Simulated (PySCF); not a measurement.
Gas-phase reaction: SiHCl + 2 H = SiH3Cl

Energies from PySCF (xtb for GFN2), thermal terms from the rigid-rotor harmonic-oscillator model, ideal gas at 1 bar. † marks an energy on the PBE0/def2-TZVP geometry and frequencies; other levels use their own. CCSD(T) freezes the core. Open shells (unrestricted): H (multiplicity 2); the rest are closed-shell singlets. GFN2 has no spin-polarisation term. B3LYP is the form with VWN-RPA correlation. SiHCl: computed as isolated molecules; such fragments, hydroxides, amides, oligomers or adducts are transient or little studied in the gas. CCSD(T) isn't extrapolated to the basis-set limit.

B3LYP/def2-TZVP† gives ΔH°(298 K) = -626 kJ.

### Question
What do GFN2-xTB, M06-2X/def2-TZVP†, CCSD(T)/def2-SVP† give?

### Answer
GFN2-xTB: -737 kJ; M06-2X/def2-TZVP†: -621 kJ; CCSD(T)/def2-SVP†: -606 kJ. For scale, ΔH°(298 K) is -626 kJ at this level, -624 kJ at ωB97M-V/def2-TZVP†, and runs from -737 to -527 kJ over the 20 levels computed.
